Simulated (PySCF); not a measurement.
Gas-phase reaction: InI₃ + 3 InF = 3 InI + InF₃

Method: PySCF energies plus ideal-gas RRHO corrections (1 bar). † marks an energy on the PBE0/def2-TZVP geometry and frequencies. MP2 and CCSD(T) freeze the core. All species are closed-shell singlets. B3LYP is the form with VWN-RPA correlation. I, In: scalar-relativistic def2 core potential, no spin-orbit coupling. MP2 isn't extrapolated to the basis-set limit; its ΔH°(298 K) is 51.3 kJ in def2-SVP and 85.2 kJ in def2-TZVPP. CCSD(T) isn't extrapolated to the basis-set limit; its ΔH°(298 K) is 57.4 kJ in def2-SVP and 81.0 kJ in def2-TZVPP. The harmonic model lacks anharmonicity and excited electronic states, which grow with temperature; levels with a mode under 35 cm⁻¹ are left out. Soft modes under 120 cm⁻¹ make the harmonic entropy rough for InI₃.

ΔH° and ΔS° at 298 K: B3LYP/def2-TZVP† 78 kJ, 5 J/K; BLYP/def2-TZVP† 80 kJ, 5 J/K; CCSD(T)/def2-SVP† 57 kJ, 5 J/K; CCSD(T)/def2-TZVPP† 81 kJ, 5 J/K; MP2/def2-TZVPP† 85 kJ, 5 J/K.

Question: With the heat capacities included, give log10 K (1 bar) at 600, 800, 1400, 1600, 1800 K from B3LYP/def2-TZVP†, BLYP/def2-TZVP†, CCSD(T)/def2-SVP†, CCSD(T)/def2-TZVPP†, MP2/def2-TZVPP†.

Answer: 
```tsv
T (K)	B3LYP/def2-TZVP†	BLYP/def2-TZVP†	CCSD(T)/def2-SVP†	CCSD(T)/def2-TZVPP†	MP2/def2-TZVPP†
600	-6.6	-6.8	-4.8	-6.8	-7.2
800	-4.9	-5.0	-3.5	-5.1	-5.3
1400	-2.7	-2.8	-1.9	-2.8	-3.0
1600	-2.4	-2.4	-1.7	-2.5	-2.6
1800	-2.1	-2.1	-1.5	-2.2	-2.3
```
